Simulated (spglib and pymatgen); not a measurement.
Space group Fm-3m (No. 225); a = b = c = 9.1624 Å, α = β = γ = 90.00°

```
atom  site  symmetry       x       y       z
----  ----  --------  ------  ------  ------
K       4b      m-3m  0.5000  0.5000  0.5000
Rb      8c      -43m  0.2500  0.2500  0.2500
Pd      4a      m-3m  0.0000  0.0000  0.0000
F      24e      4m.m  0.0000  0.0000  0.2249
```

**Question.** Expand the sites to the full conventional cell.

**Answer.** 40 atoms, in fractional coordinates:

```tsv
atom	x	y	z
K	0.0000	0.0000	0.5000
K	0.0000	0.5000	0.0000
K	0.5000	0.0000	0.0000
K	0.5000	0.5000	0.5000
Rb	0.2500	0.2500	0.2500
Rb	0.2500	0.2500	0.7500
Rb	0.2500	0.7500	0.2500
Rb	0.2500	0.7500	0.7500
Rb	0.7500	0.2500	0.2500
Rb	0.7500	0.2500	0.7500
Rb	0.7500	0.7500	0.2500
Rb	0.7500	0.7500	0.7500
Pd	0.0000	0.0000	0.0000
Pd	0.0000	0.5000	0.5000
Pd	0.5000	0.0000	0.5000
Pd	0.5000	0.5000	0.0000
F	0.0000	0.0000	0.2249
F	0.0000	0.0000	0.7751
F	0.0000	0.2249	0.0000
F	0.0000	0.2751	0.5000
F	0.0000	0.5000	0.2751
F	0.0000	0.5000	0.7249
F	0.0000	0.7249	0.5000
F	0.0000	0.7751	0.0000
F	0.2249	0.0000	0.0000
F	0.2249	0.5000	0.5000
F	0.2751	0.0000	0.5000
F	0.2751	0.5000	0.0000
F	0.5000	0.0000	0.2751
F	0.5000	0.0000	0.7249
F	0.5000	0.2249	0.5000
F	0.5000	0.2751	0.0000
F	0.5000	0.5000	0.2249
F	0.5000	0.5000	0.7751
F	0.5000	0.7249	0.0000
F	0.5000	0.7751	0.5000
F	0.7249	0.0000	0.5000
F	0.7249	0.5000	0.0000
F	0.7751	0.0000	0.0000
F	0.7751	0.5000	0.5000
```

The structure is the DFT-relaxed one (GGA, GGA+U or r2SCAN) of Materials Project entry mp-1113755. (spglib and pymatgen; tolerance 0.01 Å.)
